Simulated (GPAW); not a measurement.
**Screening of a field by V2CCl2 MXene monolayer**

Wanted: the out-of-plane polarisability of V2CCl2 MXene monolayer.

Main program and level: GPAW 26.7.0; GPAW, PAW setups; layer in a repeated cell with vacuum, relaxation of atoms and in-plane cell, in the first sound run; inputs show where later runs differ.

This is a report of a sequence of runs, with most program output left out.

## 1. Set-up

The cell holds 5 atoms: 2 Cl, 2 V and 1 C. Its edges and angles: a = 3.012 Å, b = 3.012 Å, c = 19.676 Å, α = 90.0°, β = 90.0°, γ = 120.0°. Vacuum lies along c.

## 2. Relaxation

Forces are removed first; all later runs use this geometry.

Contents of run.py:

```python
import json
import numpy as np
from ase import Atoms
from ase.filters import FrechetCellFilter
from ase.optimize import BFGS
from gpaw import GPAW, PW

slab = Atoms(
    ['Cl', 'V', 'C', 'V', 'Cl'],
    positions=[
        [-0.00000, 1.73907, 7.00000],
        [1.50608, 0.86953, 8.64962],
        [0.00000, 0.00000, 9.83814],
        [-0.00000, 1.73907, 11.02665],
        [1.50608, 0.86953, 12.67628]],
    cell=[[3.01215, 0.0, 0.0], [-1.50608, 2.6086, 0.0], [0.0, 0.0, 19.6763]],
    pbc=[True, True, True],
    magmoms=[0.0, 2.0, 0.0, 2.0, 0.0])

slab.calc = GPAW(mode=PW(600), xc='PBE', kpts={'size': (12, 12, 1), 'gamma': True},
                 occupations={'name': 'fermi-dirac', 'width': 0.05}, nbands='160%',
                 convergence={'density': 1e-05}, maxiter=200,
                 symmetry={'tolerance': 1e-3}, txt='slab.txt')
result = {}
# The in-plane cell is free; stress needs a cell that repeats along all three vectors
path = []
opt = BFGS(FrechetCellFilter(slab, mask=[1, 1, 0, 0, 0, 1]), maxstep=0.2)
opt.attach(lambda: path.append((slab.get_potential_energy(), slab.positions.tolist(), slab.get_forces().tolist())))
result['relaxed'] = bool(opt.run(fmax=0.02, steps=45))
result['path'] = path
result['cell'] = slab.cell.tolist()
print('in-plane lattice', slab.cell.cellpar().round(4)[[0, 1, 5]])
energy = slab.get_potential_energy()
fermi = slab.calc.get_fermi_level()
v = slab.calc.get_electrostatic_potential().mean((0, 1)) - fermi
n = slab.calc.get_pseudo_density().mean((0, 1))
L = slab.cell[2, 2]
z = np.arange(len(v)) * L / len(v)
low, high = slab.positions[:, 2].min(), slab.positions[:, 2].max()
below, above = np.interp([low - 4.8, high + 4.8], z, v)
slopes = [np.interp(x, z, np.gradient(v, z)) for x in (low - 4.8, high + 4.8)]
eps = np.array([[slab.calc.get_eigenvalues(k, s) for k in range(len(slab.calc.get_ibz_k_points()))]
                for s in range(slab.calc.get_number_of_spins())]) - fermi
top, bottom = eps[eps < 0].max(), eps[eps > 0].min()
dipole = slab.get_dipole_moment()[2]
print(f'energy {energy:.4f} eV, Fermi level {fermi:.4f} eV, dipole {dipole:.5f} e A')
print(f'potential 4.8 A off the faces, from the Fermi level: lower {below:.4f} eV, upper {above:.4f} eV')
print(f'slope of the potential there: lower {slopes[0]:.5f}, upper {slopes[1]:.5f} eV/A')
print(f'nearest levels on the mesh: {top:.4f} and {bottom:.4f} eV')
print('magnetic moment', round(slab.get_magnetic_moment(), 3))
result.update(energy=energy, fermi=fermi, dipole=dipole, below=below, above=above, slopes=slopes, edges=[top, bottom],
              z=z.tolist(), v=v.tolist(), n=n.tolist(), positions=slab.positions.tolist(),
              forces=slab.get_forces(apply_constraint=False).tolist(), moments=slab.get_magnetic_moments().tolist())
json.dump(result, open('result.json', 'w'))
```

Launch:

```
> OMP_NUM_THREADS=1 OPENBLAS_NUM_THREADS=1 python run.py
```

Run time: 44 min. Hardware: 1 thread of Arm Neoverse V1, shared host; peak memory 0.78 GiB.

Numbers from this step:

| Quantity | Value |
| --- | --- |
| dipole along the normal | -3.43e-4 e·Å |
| levels nearest the Fermi level on the mesh | -0.003400, 0.02040 eV from the Fermi level |
| sum of the site moments | 0 μB |

The electrostatic potential energy of an electron (without an applied field's), less the Fermi level, planar mean oscillates, so the rows of the table below give means over windows of 1.49 Å about each position, cut where the curve ends. Its maxima inside the range that stand out by 2 % of the span (Å: eV): 8.0: -3.44, 9.5: -10.8, 10.2: -10.8, 11.7: -3.44. Its minima: 7.2: -19.0, 9.0: -15.0, 9.8: -13.8, 10.7: -15.0, 12.5: -19.0.

The electrostatic potential energy of an electron (without an applied field's), less the Fermi level, planar mean by z; means over each step:

```tsv
z (Å)	electrostatic potential energy of an electron (without an applied field's), less the Fermi level, planar mean (eV)
0.74	4.71
2.23	4.71
3.72	4.71
5.21	4.57
6.70	-6.13
8.19	-8.37
9.68	-12.3
11.17	-9.25
12.66	-8.82
14.15	4.33
15.64	4.71
17.13	4.71
18.62	4.71
```

The pseudo valence density, planar mean oscillates, so the rows of the table below give means over windows of 1.41 Å about each position, cut where the curve ends. Its maxima inside the range that stand out by 2 % of the span (Å: e/Å³): 7.6: 0.558, 9.0: 1.74, 10.7: 1.74, 12.1: 0.558. Its minima: 8.1: 0.325, 9.8: 0.625, 11.6: 0.325.

Table of pseudo valence density, planar mean by z; means over each step:

```tsv
z (Å)	pseudo valence density, planar mean (e/Å³)
3.52	2.8e-5
4.93	0.00314
6.34	0.223
7.75	0.470
9.16	1.08
10.57	1.08
11.98	0.465
13.39	0.200
14.80	0.00255
16.21	2.3e-5
```

The relaxation lowered the energy of the cell by 0.878 eV (energies extrapolated to zero smearing; the optimiser's log prints free energies). The largest force left on a free atom is 0.016 eV/Å.

## 3. Plane waves, PBE

With the geometry fixed, the planar mean of the potential gives the vacuum level on each side.

This step: GPAW, PAW setups; slab in vacuum (GPAW 26.7.0).

The cell differs from the one that the last finished run ended in (c 19.676 → 19.239 Å).

Changes to run.py since step 2:

```diff
@@ -3,4 +3,2 @@
 from ase import Atoms
-from ase.filters import FrechetCellFilter
-from ase.optimize import BFGS
 from gpaw import GPAW, PW
@@ -10,24 +8,17 @@
     positions=[
-        [-0.00000, 1.73907, 7.00000],
-        [1.50608, 0.86953, 8.64962],
-        [0.00000, 0.00000, 9.83814],
-        [-0.00000, 1.73907, 11.02665],
-        [1.50608, 0.86953, 12.67628]],
-    cell=[[3.01215, 0.0, 0.0], [-1.50608, 2.6086, 0.0], [0.0, 0.0, 19.6763]],
-    pbc=[True, True, True],
+        [0.00000, 1.84650, 7.00000],
+        [1.59912, 0.92324, 8.68245],
+        [0.00000, 0.00000, 9.61942],
+        [0.00000, 1.84650, 10.55637],
+        [1.59912, 0.92324, 12.23883]],
+    cell=[[3.19822, 0.0, 0.0], [-1.59912, 2.76974, 0.0], [0.0, 0.0, 19.2388]],
+    pbc=[True, True, False],
     magmoms=[0.0, 2.0, 0.0, 2.0, 0.0])
 
-slab.calc = GPAW(mode=PW(600), xc='PBE', kpts={'size': (12, 12, 1), 'gamma': True},
+slab.calc = GPAW(mode=PW(500), xc='PBE', kpts={'size': (12, 12, 1), 'gamma': True},
                  occupations={'name': 'fermi-dirac', 'width': 0.05}, nbands='160%',
                  convergence={'density': 1e-05}, maxiter=200,
+                 poissonsolver={'dipolelayer': 'xy'},
                  symmetry={'tolerance': 1e-3}, txt='slab.txt')
 result = {}
-# The in-plane cell is free; stress needs a cell that repeats along all three vectors
-path = []
-opt = BFGS(FrechetCellFilter(slab, mask=[1, 1, 0, 0, 0, 1]), maxstep=0.2)
-opt.attach(lambda: path.append((slab.get_potential_energy(), slab.positions.tolist(), slab.get_forces().tolist())))
-result['relaxed'] = bool(opt.run(fmax=0.02, steps=45))
-result['path'] = path
-result['cell'] = slab.cell.tolist()
-print('in-plane lattice', slab.cell.cellpar().round(4)[[0, 1, 5]])
 energy = slab.get_potential_energy()
```

Run time: 5 min. Hardware: 1 thread; peak memory 0.34 GiB.

Numbers from this step:

```
dipole along the normal                    : 3.76e-4 e·Å
levels nearest the Fermi level on the mesh : -0.003249, 0.02022 eV from the Fermi level
upper work function                        : 4.706 eV
lower work function                        : 4.714 eV
```

The electrostatic potential energy of an electron (without an applied field's), less the Fermi level, planar mean oscillates, so the rows of the table below give means over windows of 1.44 Å about each position, cut where the curve ends. Its maxima inside the range that stand out by 2 % of the span (Å: eV): 7.8: -3.43, 9.2: -10.8, 10.0: -10.8, 11.4: -3.43. Its minima: 7.0: -19.1, 8.7: -15.0, 9.6: -13.8, 10.6: -15.0, 12.2: -19.1.

The electrostatic potential energy of an electron (without an applied field's), less the Fermi level, planar mean by z; means over each step:

z (Å), electrostatic potential energy of an electron (without an applied field's), less the Fermi level, planar mean (eV) and a bar from the least value:
```
     0.72        4.7 ##############################
     2.16        4.7 ##############################
     3.60        4.7 ##############################
     5.04        4.6 ##############################
     6.48       -6.1 ###########
     7.92       -8.1 ########
     9.36      -12.6 
    10.80      -10.1 ####
    12.24      -10.0 #####
    13.68        3.8 ############################
    15.12        4.7 ##############################
    16.56        4.7 ##############################
    18.00        4.7 ##############################
```

The pseudo valence density, planar mean oscillates, so the rows of the table below give means over windows of 1.35 Å about each position, cut where the curve ends. Its maxima inside the range that stand out by 2 % of the span (Å: e/Å³): 7.3: 0.562, 8.7: 1.75, 10.6: 1.75, 11.9: 0.562. Its minima: 7.9: 0.322, 9.6: 0.625, 11.4: 0.322.

The pseudo valence density, planar mean by z; means over each step:

```tsv
z (Å)	pseudo valence density, planar mean (e/Å³)
3.38	3.3e-5
4.73	0.00305
6.08	0.202
7.43	0.464
8.78	1.09
10.13	1.05
11.48	0.532
12.83	0.323
14.18	0.00996
15.53	1.0e-4
```

The potential is flat to 4.6e-5 eV/Å where it is read, so the vacuum is wide enough.

## 4. In a field

A uniform field along the normal polarises the slab; the atoms stay fixed, so this is the electronic response alone.

Changes to run.py since step 3:

```diff
@@ -4,2 +4,3 @@
 from gpaw import GPAW, PW
+from gpaw.external import ConstantElectricField
 
@@ -21,2 +22,3 @@
                  poissonsolver={'dipolelayer': 'xy'},
+                 external=ConstantElectricField(-0.2, [0, 0, 1]),
                  symmetry={'tolerance': 1e-3}, txt='slab.txt')
```

Elapsed: 20 min, on 1 thread; peak memory 0.73 GiB.

Numbers from this step:

- dipole along the normal: -0.06578 e·Å
- levels nearest the Fermi level on the mesh: -0.003405, 0.02046 eV from the Fermi level
- potential below the slab, the applied field's own ramp left out: 4.040 eV from the Fermi level
- potential above the slab, the applied field's own ramp left out: 5.384 eV from the Fermi level

The electrostatic potential energy of an electron (without an applied field's), less the Fermi level, planar mean oscillates, so the rows of the table below give means over windows of 1.44 Å about each position, cut where the curve ends. Its maxima inside the range that stand out by 2 % of the span (Å: eV): 7.8: -3.77, 9.2: -10.9, 10.0: -10.7, 11.4: -3.09. Its minima: 7.0: -19.6, 8.7: -15.2, 9.6: -13.8, 10.5: -14.8, 12.2: -18.6.

Table of electrostatic potential energy of an electron (without an applied field's), less the Fermi level, planar mean by z; means over each step:

z (Å), electrostatic potential energy of an electron (without an applied field's), less the Fermi level, planar mean (eV) and a bar from the least value:
```
     0.72        4.1 ############################
     2.16        4.0 ############################
     3.60        4.0 ############################
     5.04        3.9 ############################
     6.48       -6.6 ##########
     7.92       -8.5 #######
     9.36      -12.6 
    10.80       -9.8 #####
    12.24       -9.5 #####
    13.68        4.5 ############################
    15.12        5.4 ##############################
    16.56        5.4 ##############################
    18.00        5.4 ##############################
```

The dipole is now -0.0658 e Å, against 3.8e-4 in the run without a field.

## 5. Field on

Changes to run.py since step 4:

```diff
@@ -22,3 +22,3 @@
                  poissonsolver={'dipolelayer': 'xy'},
-                 external=ConstantElectricField(-0.2, [0, 0, 1]),
+                 external=ConstantElectricField(-0.1, [0, 0, 1]),
                  symmetry={'tolerance': 1e-3}, txt='slab.txt')
```

Elapsed: 22 min, on 1 thread; peak memory 0.73 GiB.

This step gave:

| Item | Value |
| --- | --- |
| dipole along the normal | -0.03289 e·Å |
| levels nearest the Fermi level on the mesh | -0.003411, 0.02040 eV from the Fermi level |
| potential below the slab, the applied field's own ramp left out | 4.375 eV from the Fermi level |
| potential above the slab, the applied field's own ramp left out | 5.046 eV from the Fermi level |

The electrostatic potential energy of an electron (without an applied field's), less the Fermi level, planar mean oscillates, so the rows of the table below give means over windows of 1.44 Å about each position, cut where the curve ends. Its maxima inside the range that stand out by 2 % of the span (Å: eV): 7.8: -3.60, 9.2: -10.8, 10.0: -10.8, 11.4: -3.26. Its minima: 7.0: -19.3, 8.7: -15.1, 9.6: -13.8, 10.6: -14.9, 12.2: -18.8.

Table of electrostatic potential energy of an electron (without an applied field's), less the Fermi level, planar mean by z; means over each step:

```tsv
z (Å)	electrostatic potential energy of an electron (without an applied field's), less the Fermi level, planar mean (eV)
0.72	4.42
2.16	4.37
3.60	4.37
5.04	4.23
6.48	-6.35
7.92	-8.30
9.36	-12.6
10.80	-9.95
12.24	-9.72
13.68	4.15
15.12	5.04
16.56	5.05
18.00	5.05
```

The dipole is now -0.0329 e Å, against 3.8e-4 in the run without a field.

## 6. In a field

Changes to run.py since step 5:

```diff
@@ -22,3 +22,3 @@
                  poissonsolver={'dipolelayer': 'xy'},
-                 external=ConstantElectricField(-0.1, [0, 0, 1]),
+                 external=ConstantElectricField(-0.05, [0, 0, 1]),
                  symmetry={'tolerance': 1e-3}, txt='slab.txt')
```

The job ended after 23 min (1 thread; peak memory 0.73 GiB).

The electrostatic potential energy of an electron (without an applied field's), less the Fermi level, planar mean oscillates, so the rows of the table below give means over windows of 1.44 Å about each position, cut where the curve ends. Its maxima inside the range that stand out by 2 % of the span (Å: eV): 7.8: -3.52, 9.2: -10.8, 10.0: -10.8, 11.4: -3.35. Its minima: 7.0: -19.2, 8.7: -15.1, 9.6: -13.8, 10.6: -15.0, 12.2: -19.0.

Table of electrostatic potential energy of an electron (without an applied field's), less the Fermi level, planar mean by z; means over each step:

```tsv
z (Å)	electrostatic potential energy of an electron (without an applied field's), less the Fermi level, planar mean (eV)
0.72	4.56
2.16	4.54
3.60	4.54
5.04	4.40
6.48	-6.21
7.92	-8.22
9.36	-12.6
10.80	-10.0
12.24	-9.84
13.68	3.99
15.12	4.87
16.56	4.88
18.00	4.88
```

## 7. In a field

Changes to run.py since step 6:

```diff
@@ -22,3 +22,3 @@
                  poissonsolver={'dipolelayer': 'xy'},
-                 external=ConstantElectricField(-0.05, [0, 0, 1]),
+                 external=ConstantElectricField(0.05, [0, 0, 1]),
                  symmetry={'tolerance': 1e-3}, txt='slab.txt')
```

Run time: 23 min. Hardware: 1 thread; peak memory 0.74 GiB.

## 8. In a field

Changes to run.py since step 7:

```diff
@@ -22,3 +22,3 @@
                  poissonsolver={'dipolelayer': 'xy'},
-                 external=ConstantElectricField(0.05, [0, 0, 1]),
+                 external=ConstantElectricField(0.1, [0, 0, 1]),
                  symmetry={'tolerance': 1e-3}, txt='slab.txt')
```

The job ended after 22 min (1 thread; peak memory 0.74 GiB).

The electrostatic potential energy of an electron (without an applied field's), less the Fermi level, planar mean oscillates, so the rows of the table below give means over windows of 1.44 Å about each position, cut where the curve ends. Its maxima inside the range that stand out by 2 % of the span (Å: eV): 7.8: -3.26, 9.2: -10.8, 10.0: -10.8, 11.4: -3.60. Its minima: 7.0: -18.8, 8.7: -14.9, 9.6: -13.8, 10.6: -15.1, 12.2: -19.3.

The electrostatic potential energy of an electron (without an applied field's), less the Fermi level, planar mean by z; means over each step:

```tsv
z (Å)	electrostatic potential energy of an electron (without an applied field's), less the Fermi level, planar mean (eV)
0.72	5.00
2.16	5.05
3.60	5.05
5.04	4.90
6.48	-5.79
7.92	-7.98
9.36	-12.5
10.80	-10.2
12.24	-10.2
13.68	3.51
15.12	4.37
16.56	4.37
18.00	4.37
```

The dipole is now 0.0329 e Å, against 3.8e-4 in the run without a field.

## 9. In a field

Changes to run.py since step 8:

```diff
@@ -22,3 +22,3 @@
                  poissonsolver={'dipolelayer': 'xy'},
-                 external=ConstantElectricField(0.1, [0, 0, 1]),
+                 external=ConstantElectricField(0.2, [0, 0, 1]),
                  symmetry={'tolerance': 1e-3}, txt='slab.txt')
```

Wall time 20 min (1 thread); peak memory 0.73 GiB.

The dipole is now 0.0658 e Å, against 3.8e-4 in the run without a field.

## 10. Field on

Changes to run.py since step 9:

```diff
@@ -22,3 +22,3 @@
                  poissonsolver={'dipolelayer': 'xy'},
-                 external=ConstantElectricField(0.2, [0, 0, 1]),
+                 external=ConstantElectricField(0.3, [0, 0, 1]),
                  symmetry={'tolerance': 1e-3}, txt='slab.txt')
```

Wall time 22 min (1 thread); peak memory 0.73 GiB.

The electrostatic potential energy of an electron (without an applied field's), less the Fermi level, planar mean oscillates, so the rows of the table below give means over windows of 0.5 Å about each position, cut where the curve ends. Its maxima inside the range that stand out by 2 % of the span (Å: eV): 2.02: 5.72, 7.79: -2.92, 9.23: -10.7, 10.00: -10.9, 11.45: -3.94. Its minima: 7.02: -18.4, 8.75: -14.7, 9.62: -13.8, 10.58: -15.3, 12.22: -19.8.

Table of electrostatic potential energy of an electron (without an applied field's), less the Fermi level, planar mean by z; means over each step:

```tsv
z (Å)	electrostatic potential energy of an electron (without an applied field's), less the Fermi level, planar mean (eV)
0.0	5.08
0.5	5.66
1.0	5.72
1.5	5.72
2.0	5.72
2.5	5.72
3.0	5.72
3.5	5.72
4.0	5.72
4.5	5.71
5.0	5.65
5.5	5.36
6.0	3.78
6.5	-4.04
7.0	-16.0
7.5	-6.65
8.0	-4.77
8.5	-12.5
9.0	-12.5
9.5	-12.6
10.0	-11.7
10.5	-14.5
11.0	-9.08
11.5	-4.79
12.0	-14.3
12.5	-12.9
13.0	-0.463
13.5	2.97
14.0	3.58
14.5	3.68
15.0	3.70
15.5	3.71
16.0	3.71
16.5	3.71
17.0	3.71
17.5	3.71
18.0	3.71
18.5	3.71
19.0	3.98
```

The dipole is now 0.0987 e Å, against 3.8e-4 in the run without a field.

## 11. The series

The members are put on one axis.

This step: induced dipole against applied field (GPAW 26.7.0).

Table of dipole along the normal by field:

```tsv
field (V/Å)	dipole along the normal (e·Å)
-0.200	-0.0658
-0.100	-0.0329
-0.050	-0.0165
0.000	3.8e-4
0.050	0.0165
0.100	0.0329
0.200	0.0658
0.300	0.0987
```

## 12. Summary of results

* work function, upper and lower face: 4.706 and 4.714 eV
* dipole along the normal: 3.8e-4 e Å
* induced dipole per field: 0.329 e Å per V/Å
* out-of-plane polarisability per area, α/(ε0 A): 6.72 Å

In words: The field induces 0.329 e Å per V/Å, a polarisable thickness α/(ε0 A) of 6.72 Å beside 5.24 Å between the outermost nuclei. A perfect conductor would give the distance between its two image planes; a dielectric of thickness t gives t(1 - 1/ε). The induced dipole is linear in the field over this range. The starting lattice was a guess from atomic radii; the relaxation moved it by 6 %. The small printed dipole stands for a step of -7.7 meV from the lower to the upper face, and the probes find -8.2 meV; values this small are near the numerical noise of both. One magnetic start was tried; another order may lie lower. The layer's cell and atoms come from the relaxation; spin-orbit coupling and temperature are left out.

[Logs are printed without paths, hosts, clocks, repeated set-up lines and the standing remarks that a program may print on its own settings, such as how far it seeks lower states.]

[Hosts, paths, dates, database ids (printed as entryN), source tags and the programs' standing remarks are cut or masked in the printed files.]
